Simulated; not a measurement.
Unnamed-code run on K2LiAlP2 (Ibam, 12 atoms in the cell): self-consistent single point

Method of the run: r2SCAN, default PAW files made with PBE (plane waves; the unnamed code).

Input:

Input for the unnamed code:
```yaml
crystal:
  lattice:
    - [-3.081280, 7.455955, 3.062100]
    - [3.081280, -7.455955, 3.062100]
    - [3.081280, 7.455955, -3.062100]
  atoms:
    - { symbol: K, position: [0.826850, 0.272700, 0.099550] }
    - { symbol: K, position: [0.173150, 0.727300, 0.900450] }
    - { symbol: K, position: [0.673150, 0.772700, 0.445850] }
    - { symbol: K, position: [0.326850, 0.227300, 0.554150] }
    - { symbol: Li, position: [0.250000, 0.750000, 0.500000] }
    - { symbol: Li, position: [0.750000, 0.250000, 0.500000] }
    - { symbol: Al, position: [0.250000, 0.250000, 0.000000] }
    - { symbol: Al, position: [0.750000, 0.750000, 0.000000] }
    - { symbol: P, position: [0.911640, 0.778950, 0.690590] }
    - { symbol: P, position: [0.088360, 0.221050, 0.309410] }
    - { symbol: P, position: [0.588360, 0.278950, 0.867310] }
    - { symbol: P, position: [0.411640, 0.721050, 0.132690] }
basis:
  ecutwfc: 36.7 Ry
kpoints:
  mp_grid:
    grid: [3, 3, 3]
hamiltonian:
  xc: r2scan
  pseudopotentials:
    kind: paw
scf:
  occupations:
    method: gaussian
    width: 0.0007 Ry
output:
  forces: true
  eigenvalues: true
  stress: true
```

The program printed (abridged):

```
WARN basis.ecutwfc = 499.3289376138798 eV is below the records' recommended cutoff, and the density's cutoff is lower with it unless basis.ecutrho_ratio is …
WARN dft: RAYON_NUM_THREADS=1 ignored (pool sized by the plan → 1); use --threads N
Pseudopotentials: kind: paw
Pseudopotential: K, paw, valence charge 9
Pseudopotential: Li, paw, valence charge 3
Pseudopotential: Al, paw, valence charge 3
Pseudopotential: P, paw, valence charge 5
Crystal: 12 atoms, lattice volume = 281.393 Å³
Basis set: ecut = 499.3289376138798 eV, 7135 PW (Γ), exchange–correlation on 256×256×256 points (64 copies of the dense FFT grid, shifted against one another)
Bands: 46, of which v1, the nominal top of the filled ones, is band 34 counted from 1 (33 counted from 0)
Symmetry: 8 space group operations
Space group: Ibam (ITA 72), of the structure as read, at distance tolerance 6.6e-5 Å
k-points: 8 of 27
PAW frozen core: K, regenerated for the run's functional
PAW frozen core: Al, regenerated for the run's functional
PAW frozen core: P, regenerated for the run's functional
Initial density: superposition of atomic densities (neutral atoms: chi_scale 0, normalization atom), corrected by the library's trained network
Initial wavefunctions: pseudopotential atomic-orbital guess
Eigensolver: davidson
Functional: x = r2scan, c = r2scan; τ floored in thin density (d = 2e-4 eV/Å³)
SCF iter   1: F=—  HF=-10707.000537 eV  |F-HF|=—  |Δ(HF+E_count)|=         —  Δρ=3.59e-3  dr2=3.93e-2  dr2_τ=3.65e-2  ethr=1.77e-3  ⟨swp⟩=9.6  Hψ=2059  notcnv=0  defer=7
all-band conjugate gradients solve this SCF's bands
preconditioner: auto → Resta (q_TF=auto, 2.153 Å⁻¹)
SCF iter   2: F=—  HF=-10707.160678 eV  |F-HF|=—  |Δ(HF+E_count)|=   1.60e-1  Δρ=2.10e-3  dr2=1.42e-2  dr2_τ=2.27e-4  ethr=5.78e-5  ⟨swp⟩=3.5  Hψ=854  notcnv=0  defer=41
SCF iter   3: F=—  HF=-10707.160235 eV  |F-HF|=—  |Δ(HF+E_count)|=   4.42e-4  Δρ=5.40e-4  dr2=2.44e-3  dr2_τ=5.37e-5  ethr=2.09e-5  ⟨swp⟩=4.0  Hψ=673  notcnv=0  defer=41
SCF iter   4: F=—  HF=-10707.159928 eV  |F-HF|=—  |Δ(HF+E_count)|=   3.08e-4  Δρ=1.79e-4  dr2=1.05e-4  dr2_τ=7.42e-6  ethr=3.59e-6  ⟨swp⟩=3.0  Hψ=493  notcnv=0  defer=41
SCF iter   5: F=—  HF=-10707.159958 eV  |F-HF|=—  |Δ(HF+E_count)|=   3.00e-5  Δρ=3.82e-5  dr2=6.47e-6  dr2_τ=6.35e-7  ethr=1.54e-7  ⟨swp⟩=2.8  Hψ=635  notcnv=0  defer=41
SCF iter   6: F=—  HF=-10707.159886 eV  |F-HF|=—  |Δ(HF+E_count)|=   7.20e-5  Δρ=9.84e-6  dr2=3.13e-7  dr2_τ=1.45e-8  ethr=9.52e-9  ⟨swp⟩=2.5  Hψ=591  notcnv=0  defer=41
SCF iter   7: F=-10707.159886 eV  HF=-10707.159886 eV  |F-HF|=2.40e-9  |Δ(HF+E_count)|=   3.21e-7  Δρ=1.96e-6  dr2=1.74e-8  dr2_τ=5.50e-10  ethr=1.47e-10  ⟨swp⟩=14.6  Hψ=2035  notcnv=0
SCF 1 converged in 7 iterations: F = -10707.159886 eV  dr2 = 1.74e-8
SCF converged after 7 iterations
Free energy (F): -10707.159886 eV
Harris-Foulkes:  -10707.159886 eV  (|F-HF|=2.40e-9)
Internal energy: -10707.159886 eV  (E = F + TS)
E sigma→0 (E₀):  -10707.159886 eV
Fermi energy:    5.836808 eV
--- Per-component energies (eV) ---
  E_band       = -590.603878
  E_kinetic    = 1389.014018
  E_local      = -2766.749980  (includes V_loc(G=0)·N_el)
  E_nonlocal   = 135.783240
  E_hartree    = 931.451587
  E_xc         = -866.939645
  E_vxc        = -1101.023573  (∫ρ·V_xc dr)
  E_paw        = -6444.527315  (= ΣΔE_a)
  E_vpaw       = -170.650950  (= ΣTr[D̂ρ^β])
  E_aug_tail   = -0.000204  (compensation charges beyond the density's cutoff)
  E_vtau       = 60.121622  (kinetic-family band-sum trace: ∫τ·v_τ [+ j·A + Jᵃ·Aᵃ] dr)
  E_ewald      = -3083.923262
  E_core_change = -1.268325  (= ΣΔE_core)
  E_smearing   = -0.000000  (= −TS)
  E_closure    = 0.000000  (closes the sum)
  Σ components = -10707.159886   (vs F -10707.159886, Δ=0.00e0)
--- Forces (eV/Å), atoms counted from 1 ---
  atom   1  K      0.00008775    -0.00289362    -0.00000000
  atom   2  K     -0.00008775     0.00289362     0.00000000
  atom   3  K      0.00008775     0.00289362     0.00000000
  atom   4  K     -0.00008775    -0.00289362     0.00000000
  atom   5  Li    -0.00000000     0.00000000    -0.00000000
  atom   6  Li     0.00000000     0.00000000     0.00000000
  atom   7  Al    -0.00000000     0.00000000    -0.00000000
  atom   8  Al     0.00000000     0.00000000     0.00000000
  atom   9  P      0.08565061     0.09307947    -0.00000000
  atom  10  P     -0.08565061    -0.09307947     0.00000000
  atom  11  P      0.08565061    -0.09307947     0.00000000
  atom  12  P     -0.08565061     0.09307947    -0.00000000
  max |Σ_I F_I| component: 2.78e-17 eV/Å
--- Stress (GPa, compression-positive) ---
       -0.616775       0.000000      -0.000000
        0.000000      -0.786123      -0.000000
       -0.000000      -0.000000      -0.809829
  P = ⅓ Tr σ = -0.7376 GPa (-7.376 kbar)
  The stress holds the Pulay correction. Without it, at fixed plane waves, as pw.x and ABINIT print it: P = -0.7496 GPa
--- Band table (eV; the first three rows and the last of 8) ---
  k-point 0: bands = ["-42.0273", "-42.0210", "-27.0410", "-27.0133", "-27.0130", "-27.0047", "-9.9250", "-9.8992", "-9.8929", "-9.8064", "-9.8002", "-9.7901", "-9.7787", "-9.7586", "-9.7516", "-9.7280", "-9.6865", "-9.6665", "-5.9968", "-4.5229", [...]
  k-point 1: bands = ["-42.0273", "-42.0210", "-27.0342", "-27.0205", "-27.0107", "-27.0064", "-9.8972", "-9.8930", "-9.8794", "-9.8490", "-9.8404", "-9.8391", "-9.7716", "-9.7323", "-9.7236", "-9.7010", "-9.7010", "-9.6921", "-5.8765", "-4.5058", [...]
  k-point 2: bands = ["-42.0257", "-42.0226", "-27.0283", "-27.0170", "-27.0166", "-27.0099", "-9.9351", "-9.9278", "-9.9211", "-9.8974", "-9.7719", "-9.7633", "-9.7565", "-9.7496", "-9.7204", "-9.7076", "-9.6999", "-9.6954", "-5.5929", "-4.8943", [...]
  k-point 7: bands = ["-42.0273", "-42.0210", "-27.0342", "-27.0206", "-27.0107", "-27.0065", "-9.8987", "-9.8917", "-9.8744", "-9.8612", "-9.8381", "-9.8302", "-9.7810", "-9.7306", "-9.7175", "-9.7027", "-9.7022", "-9.6929", "-5.8455", "-4.5154", [...]
```

The run converged in 7 iterations.

The starting cell comes from a database of computed structures (which also holds hypothetical and non-ambient phases and stackings), without a prior relaxation at this level. The unnamed code's pressure includes its estimate of the finite-basis (Pulay) stress. The cutoff lies below the one recommended for these files.
